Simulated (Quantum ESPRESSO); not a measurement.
# Collinear magnetic orders of MnAs with Quantum ESPRESSO

A self-consistent run ends on one state, which hangs on the start. Several orders of MnAs are started in Quantum ESPRESSO and their energies compared.

Program: Quantum ESPRESSO 7.5. Level of theory: PBEsol; plane waves with GBRV 1.5 PBEsol potentials, no spin-orbit coupling. Results are calculated unless marked as measured.

The database entry behind the starting cell differs from later determinations by our own check (0.1 to 0.3 % short, probably kX units), so it need not match the best structure at ambient conditions.

## Step 1: Set-up

It takes space group P6_3/mmc (No. 194, hexagonal). The conventional cell has a = 3.710 Å, b = 3.710 Å, c = 5.691 Å, α = 90.00°, β = 90.00°, γ = 120.00°. Nearest to Mn lie 6 As at 2.57 Å and 2 Mn at 2.85 Å. Nearest to As lie 6 Mn at 2.57 Å. Farther neighbours are not listed.

The cell comes from the Crystallography Open Database.

## Step 2: Run 1, typed as ferro ++

The signs are those of the starting moments on the seeded atoms, the atoms that are given a moment.

File pw.in:

```
&CONTROL
  calculation = 'scf'
  prefix = 'pwscf'
  outdir = './tmp'
  pseudo_dir = './pseudo'
  disk_io = 'nowf'
/
&SYSTEM
  ibrav = 0
  nat = 4
  ntyp = 2
  ecutwfc = 40
  ecutrho = 280
  nbnd = 32
  occupations = 'smearing'
  smearing = 'fd'
  degauss = 0.00734986
  nspin = 2
  starting_magnetization(1) = 0.2333
  starting_magnetization(2) = 0
/
&ELECTRONS
  conv_thr = 8d-09
  electron_maxstep = 150
  mixing_beta = 0.3
/
ATOMIC_SPECIES
Mn     54.9380 mn_pbesol_v1.5.uspp.F.UPF
As     74.9216 as_pbesol_v1.uspp.F.UPF
CELL_PARAMETERS angstrom
   3.7100000000    0.0000000000    0.0000000000
  -1.8550000000    3.2129542480    0.0000000000
   0.0000000000    0.0000000000    5.6910000000
ATOMIC_POSITIONS crystal
Mn      0.0000000000    0.0000000000    0.0000000000
Mn      0.0000000000    0.0000000000    0.5000000000
As      0.3333333333    0.6666666667    0.2500000000
As      0.6666666667    0.3333333333    0.7500000000
K_POINTS automatic
8 8 8 0 0 0
```

On the command line:

```sh
OMP_NUM_THREADS=1 mpirun -n 4 pw.x -nk 4 -in pw.in > pw.out
```

Log:

```text
Program PWSCF v.7.5 starts

     Message from routine setup:
     using ibrav=0 with symmetry is DISCOURAGED, use correct ibrav instead

     K-points division:     npool     =       4
     Subspace diagonalization in iterative solution of the eigenvalue problem:

     G-vector sticks info
     --------------------
     sticks:   dense  smooth     PW     G-vecs:    dense   smooth      PW
     Sum         955     547    163                36183    15685    2621

     Using Slab Decomposition

     bravais-lattice index     =            0
     lattice parameter (alat)  =       7.0109  a.u.
     unit-cell volume          =     457.7872 (a.u.)^3
     number of atoms/cell      =            4
     number of atomic types    =            2
     number of electrons       =        40.00
     number of Kohn-Sham states=           32
     kinetic-energy cutoff     =      40.0000  Ry
     charge density cutoff     =     280.0000  Ry
     scf convergence threshold =      8.0E-09
     mixing beta               =       0.3000
     number of iterations used =            8  plain     mixing
     Exchange-correlation= SLA  PW   PSX  PSC
                           (   1   4  10   8   0   0   0)

     celldm(1)=   7.010884  celldm(2)=   0.000000  celldm(3)=   0.000000
     celldm(4)=   0.000000  celldm(5)=   0.000000  celldm(6)=   0.000000

     crystal axes: (cart. coord. in units of alat)
               a(1) = (   1.000000   0.000000   0.000000 )
               a(2) = (  -0.500000   0.866025   0.000000 )
               a(3) = (   0.000000   0.000000   1.533962 )

     reciprocal axes: (cart. coord. in units 2 pi/alat)
               b(1) = (  1.000000  0.577350 -0.000000 )
               b(2) = (  0.000000  1.154701  0.000000 )
               b(3) = (  0.000000 -0.000000  0.651907 )

     PseudoPot. # 1 for Mn read from file:
     mn_pbesol_v1.5.uspp.F.UPF
     Pseudo is Ultrasoft + core correction, Zval = 15.0
     Generated by new atomic code, or converted to UPF format
     Using radial grid of  859 points,  6 beta functions with:
                l(1) =   0
                l(2) =   0
                l(3) =   1
                l(4) =   1
                l(5) =   2
                l(6) =   2
     Q(r) pseudized with  8 coefficients,  rinner =    0.950   0.950   0.950
                                                       0.950   0.950

     PseudoPot. # 2 for As read from file:
     as_pbesol_v1.uspp.F.UPF
     Pseudo is Ultrasoft + core correction, Zval =  5.0
     Generated by new atomic code, or converted to UPF format
     Using radial grid of  875 points,  6 beta functions with:
                l(1) =   0
                l(2) =   0
                l(3) =   1
                l(4) =   1
                l(5) =   2
                l(6) =   2
     Q(r) pseudized with  8 coefficients,  rinner =    1.300   1.300   1.300
                                                       1.300   1.300

     atomic species   valence    mass     pseudopotential
     Mn               15.00    54.93800     Mn( 1.00)
     As                5.00    74.92160     As( 1.00)

     Starting magnetic structure
     atomic species   magnetization
     Mn              0.233
     As              0.000

     24 Sym. Ops., with inversion, found (12 have fractional translation)

   Cartesian axes

     site n.     atom                  positions (alat units)
         1        Mn     tau(   1) = (   0.0000000   0.0000000   0.0000000  )
         2        Mn     tau(   2) = (   0.0000000   0.0000000   0.7669811  )
         3        As     tau(   3) = (  -0.0000000   0.5773503   0.3834906  )
         4        As     tau(   4) = (   0.5000000   0.2886751   1.1504717  )

     number of k points=    50  Fermi-Dirac smearing, width (Ry)=  0.0073
                       cart. coord. in units 2pi/alat
        k(    1) = (   0.0000000   0.0000000   0.0000000), wk =   0.0019531
        k(    2) = (   0.0000000   0.0000000   0.0814883), wk =   0.0039062
        k(    3) = (   0.0000000   0.0000000   0.1629766), wk =   0.0039062
        k(    4) = (   0.0000000   0.0000000   0.2444649), wk =   0.0039062
        k(    5) = (   0.0000000   0.0000000  -0.3259533), wk =   0.0019531
        [... 45 further k-points ...]

     Dense  grid:    36183 G-vectors     FFT dimensions: (  40,  40,  60)

     Smooth grid:    15685 G-vectors     FFT dimensions: (  30,  30,  48)

     Check: negative core charge=   -0.000025
     Generating pointlists ...
     new r_m :   0.2859 (alat units)  2.0045 (a.u.) for type    1
     new r_m :   0.2859 (alat units)  2.0045 (a.u.) for type    2

     Initial potential from superposition of free atoms

     starting charge      38.9994, renormalised to      40.0000
     Starting wfcs are   34 randomized atomic wfcs

     Self-consistent Calculation

     iteration #  1     ecut=    40.00 Ry     beta= 0.30
     Davidson diagonalization with overlap
     ethr =  1.00E-02,  avg # of iterations =  4.2

     total energy              =    -501.33183740 Ry
     estimated scf accuracy    <       2.81256026 Ry

     total magnetization       =     5.90 Bohr mag/cell
     absolute magnetization    =     6.13 Bohr mag/cell

     iteration #  2     ecut=    40.00 Ry     beta= 0.30
     Davidson diagonalization with overlap
     ethr =  7.03E-03,  avg # of iterations =  2.2

     total energy              =    -501.84203135 Ry
     estimated scf accuracy    <       2.35278291 Ry

     total magnetization       =     4.93 Bohr mag/cell
     absolute magnetization    =     5.62 Bohr mag/cell

     iteration #  3     ecut=    40.00 Ry     beta= 0.30
     Davidson diagonalization with overlap
     ethr =  5.88E-03,  avg # of iterations =  1.3

     total energy              =    -502.16051753 Ry
     estimated scf accuracy    <       0.04423536 Ry

     total magnetization       =     6.12 Bohr mag/cell
     absolute magnetization    =     6.67 Bohr mag/cell

     [... further iterations left out ...]

     iteration #  9     ecut=    40.00 Ry     beta= 0.30
     Davidson diagonalization with overlap
     ethr =  6.59E-08,  avg # of iterations =  1.6

     total energy              =    -502.17259554 Ry
     estimated scf accuracy    <       0.00000713 Ry

     total magnetization       =     6.21 Bohr mag/cell
     absolute magnetization    =     6.95 Bohr mag/cell

     iteration # 10     ecut=    40.00 Ry     beta= 0.30
     Davidson diagonalization with overlap
     ethr =  1.78E-08,  avg # of iterations =  3.6

     total energy              =    -502.17259869 Ry
     estimated scf accuracy    <       0.00000089 Ry

     total magnetization       =     6.22 Bohr mag/cell
     absolute magnetization    =     6.96 Bohr mag/cell

     iteration # 11     ecut=    40.00 Ry     beta= 0.30
     Davidson diagonalization with overlap
     ethr =  2.23E-09,  avg # of iterations =  4.5

     total energy              =    -502.17259944 Ry
     estimated scf accuracy    <       0.00000008 Ry

     total magnetization       =     6.22 Bohr mag/cell
     absolute magnetization    =     6.97 Bohr mag/cell

     iteration # 12     ecut=    40.00 Ry     beta= 0.30
     Davidson diagonalization with overlap
     ethr =  2.08E-10,  avg # of iterations =  3.5

     Magnetic moment per site  (integrated on atomic sphere of radius R)
     atom   1 (R=0.286)  charge= 13.3569  magn=  3.1277
     atom   2 (R=0.286)  charge= 13.3569  magn=  3.1277
     atom   3 (R=0.286)  charge=  2.9898  magn= -0.1247
     atom   4 (R=0.286)  charge=  2.9898  magn= -0.1247

     End of self-consistent calculation

     Number of k-points >= 100: set verbosity='high' to print the bands.

     the Fermi energy is    11.0898 ev

!    total energy              =    -502.17259949 Ry
     estimated scf accuracy    <          5.9E-09 Ry
     smearing contrib. (-TS)   =      -0.00639895 Ry
     internal energy E=F+TS    =    -502.16620054 Ry

     The total energy is F=E-TS. E is the sum of the following terms:
     one-electron contribution =    -273.74821195 Ry
     hartree contribution      =     152.39946568 Ry
     xc contribution           =    -115.33209226 Ry
     ewald contribution        =    -265.48536201 Ry

     total magnetization       =     6.22 Bohr mag/cell
     absolute magnetization    =     6.97 Bohr mag/cell

     convergence has been achieved in  12 iterations

=------------------------------------------------------------------------------=
   JOB DONE.
=------------------------------------------------------------------------------=
```

Run time: 27 s. Hardware: 4 MPI ranks of Intel Xeon Platinum 8488C (Sapphire Rapids), shared host; peak memory 0.51 GiB; 1.8 min of CPU time.

Spin moment in the atom's sphere by atom:

```csv
atom,spin moment in the atom's sphere (μB)
Mn1,3.13
Mn2,3.13
As3,-0.12
As4,-0.12
```

Read from the output:

```
smearing term TS       : 0.08706 eV
magnetization          : 6.223 μB
absolute magnetization : 6.968 μB
final state            : ferromagnetic
```

## Step 3: Run 2 (antiferro +−)

pw.in, as its differences from that of step 2:

```diff
@@ -10,6 +10,6 @@
   nat = 4
-  ntyp = 2
+  ntyp = 3
   ecutwfc = 40
   ecutrho = 280
-  nbnd = 32
+  nbnd = 28
   occupations = 'smearing'
@@ -19,3 +19,4 @@
   starting_magnetization(1) = 0.2333
-  starting_magnetization(2) = 0
+  starting_magnetization(2) = -0.2333
+  starting_magnetization(3) = 0
 /
@@ -27,3 +28,4 @@
 ATOMIC_SPECIES
-Mn     54.9380 mn_pbesol_v1.5.uspp.F.UPF
+Mn1    54.9380 mn_pbesol_v1.5.uspp.F.UPF
+Mn2    54.9380 mn_pbesol_v1.5.uspp.F.UPF
 As     74.9216 as_pbesol_v1.uspp.F.UPF
@@ -34,4 +36,4 @@
 ATOMIC_POSITIONS crystal
-Mn      0.0000000000    0.0000000000    0.0000000000
-Mn      0.0000000000    0.0000000000    0.5000000000
+Mn1     0.0000000000    0.0000000000    0.0000000000
+Mn2     0.0000000000    0.0000000000    0.5000000000
 As      0.3333333333    0.6666666667    0.2500000000
```

Log:

```text
[banner, memory and clock lines left out]
Program PWSCF v.7.5 starts

     Message from routine setup:
     using ibrav=0 with symmetry is DISCOURAGED, use correct ibrav instead

     bravais-lattice index     =            0
     lattice parameter (alat)  =       7.0109  a.u.
     unit-cell volume          =     457.7872 (a.u.)^3
     number of atoms/cell      =            4
     number of atomic types    =            3
     number of electrons       =        40.00
     number of Kohn-Sham states=           28
     kinetic-energy cutoff     =      40.0000  Ry
     charge density cutoff     =     280.0000  Ry
     scf convergence threshold =      8.0E-09
     mixing beta               =       0.3000
     number of iterations used =            8  plain     mixing
     Exchange-correlation= SLA  PW   PSX  PSC
                           (   1   4  10   8   0   0   0)

     celldm(1)=   7.010884  celldm(2)=   0.000000  celldm(3)=   0.000000
     celldm(4)=   0.000000  celldm(5)=   0.000000  celldm(6)=   0.000000

     crystal axes: (cart. coord. in units of alat)
               a(1) = (   1.000000   0.000000   0.000000 )
               a(2) = (  -0.500000   0.866025   0.000000 )
               a(3) = (   0.000000   0.000000   1.533962 )

     reciprocal axes: (cart. coord. in units 2 pi/alat)
               b(1) = (  1.000000  0.577350 -0.000000 )
               b(2) = (  0.000000  1.154701  0.000000 )
               b(3) = (  0.000000 -0.000000  0.651907 )

     PseudoPot. # 1 for Mn read from file:
     mn_pbesol_v1.5.uspp.F.UPF
     Pseudo is Ultrasoft + core correction, Zval = 15.0

     PseudoPot. # 2 for Mn read from file:
     mn_pbesol_v1.5.uspp.F.UPF
     Pseudo is Ultrasoft + core correction, Zval = 15.0

     PseudoPot. # 3 for As read from file:
     as_pbesol_v1.uspp.F.UPF
     Pseudo is Ultrasoft + core correction, Zval =  5.0

     atomic species   valence    mass     pseudopotential
     Mn1              15.00    54.93800     Mn( 1.00)
     Mn2              15.00    54.93800     Mn( 1.00)
     As                5.00    74.92160     As( 1.00)

     Starting magnetic structure
     atomic species   magnetization
     Mn1             0.233
     Mn2            -0.233
     As              0.000

     12 Sym. Ops., with inversion, found

   Cartesian axes

     site n.     atom                  positions (alat units)
         1        Mn1    tau(   1) = (   0.0000000   0.0000000   0.0000000  )
         2        Mn2    tau(   2) = (   0.0000000   0.0000000   0.7669811  )
         3        As     tau(   3) = (  -0.0000000   0.5773503   0.3834906  )
         4        As     tau(   4) = (   0.5000000   0.2886751   1.1504717  )

     number of k points=    65  Fermi-Dirac smearing, width (Ry)=  0.0073
                       cart. coord. in units 2pi/alat
        k(    1) = (   0.0000000   0.0000000   0.0000000), wk =   0.0019531
        k(    2) = (   0.0000000   0.0000000   0.0814883), wk =   0.0039062
        k(    3) = (   0.0000000   0.0000000   0.1629766), wk =   0.0039062
        k(    4) = (   0.0000000   0.0000000   0.2444649), wk =   0.0039062
        k(    5) = (   0.0000000   0.0000000  -0.3259533), wk =   0.0019531
        [... 60 further k-points ...]

     Dense  grid:    36183 G-vectors     FFT dimensions: (  40,  40,  60)

     Smooth grid:    15685 G-vectors     FFT dimensions: (  30,  30,  45)

     Check: negative core charge=   -0.000025
     Generating pointlists ...
     new r_m :   0.2859 (alat units)  2.0045 (a.u.) for type    1
     new r_m :   0.2859 (alat units)  2.0045 (a.u.) for type    2
     new r_m :   0.2859 (alat units)  2.0045 (a.u.) for type    3

     Initial potential from superposition of free atoms

     starting charge      38.9994, renormalised to      40.0000
     Starting wfcs are   34 randomized atomic wfcs

     Self-consistent Calculation

     iteration #  1     ecut=    40.00 Ry     beta= 0.30
     Davidson diagonalization with overlap
     ethr =  1.00E-02,  avg # of iterations =  2.7

     total energy              =    -501.43744763 Ry
     estimated scf accuracy    <       2.55624533 Ry

     total magnetization       =     0.00 Bohr mag/cell
     absolute magnetization    =     6.10 Bohr mag/cell

     iteration #  2     ecut=    40.00 Ry     beta= 0.30
     Davidson diagonalization with overlap
     ethr =  6.39E-03,  avg # of iterations =  2.4

     total energy              =    -501.90750113 Ry
     estimated scf accuracy    <       1.77471097 Ry

     total magnetization       =     0.00 Bohr mag/cell
     absolute magnetization    =     5.53 Bohr mag/cell

     [... further iterations left out ...]

     iteration # 12     ecut=    40.00 Ry     beta= 0.30
     Davidson diagonalization with overlap
     ethr =  2.56E-10,  avg # of iterations =  4.0

     total energy              =    -502.16270564 Ry
     estimated scf accuracy    <       0.00000002 Ry

     total magnetization       =     0.00 Bohr mag/cell
     absolute magnetization    =     6.54 Bohr mag/cell

     iteration # 13     ecut=    40.00 Ry     beta= 0.30
     Davidson diagonalization with overlap
     ethr =  4.70E-11,  avg # of iterations =  3.2

     Magnetic moment per site  (integrated on atomic sphere of radius R)
     atom   1 (R=0.286)  charge= 13.3602  magn=  2.9919
     atom   2 (R=0.286)  charge= 13.3602  magn= -2.9918
     atom   3 (R=0.286)  charge=  2.9831  magn= -0.0000
     atom   4 (R=0.286)  charge=  2.9831  magn= -0.0000

     End of self-consistent calculation

     Number of k-points >= 100: set verbosity='high' to print the bands.

     the Fermi energy is    10.9245 ev

!    total energy              =    -502.16270570 Ry
     estimated scf accuracy    <          4.6E-09 Ry
     smearing contrib. (-TS)   =      -0.00883690 Ry
     internal energy E=F+TS    =    -502.15386880 Ry

     The total energy is F=E-TS. E is the sum of the following terms:
     one-electron contribution =    -273.73201074 Ry
     hartree contribution      =     152.35055743 Ry
     xc contribution           =    -115.28705347 Ry
     ewald contribution        =    -265.48536201 Ry

     total magnetization       =     0.00 Bohr mag/cell
     absolute magnetization    =     6.54 Bohr mag/cell

     convergence has been achieved in  13 iterations
```

The job ended after 32 s (4 MPI ranks; peak memory 0.53 GiB; 2.1 min of CPU time).

Spin moment in the atom's sphere by atom:

```csv
atom,spin moment in the atom's sphere (μB)
Mn1,2.99
Mn2,-2.99
As3,0.00
As4,0.00
```

Read from the output:

| Property | Result |
| --- | --- |
| smearing term TS | 0.1202 eV |
| magnetization | 0 μB |
| absolute magnetization | 6.539 μB |
| final state | antiferromagnetic |

(Part 1 of 2 ends here.)

[Logs and program files are shortened in this print: banners, set-up blocks, solver, clock and traceback lines can be left out without a mark of their own.]

[Logs are printed without paths, hosts, clocks, repeated set-up lines and the standing remarks that a program may print on its own settings, such as how far it seeks lower states.]

[Hosts, paths, dates, database ids (printed as entryN), source tags and the programs' standing remarks are cut or masked in the printed files.]

[Where a cell is said to come from a database of computed structures, the database is the Materials Project.]
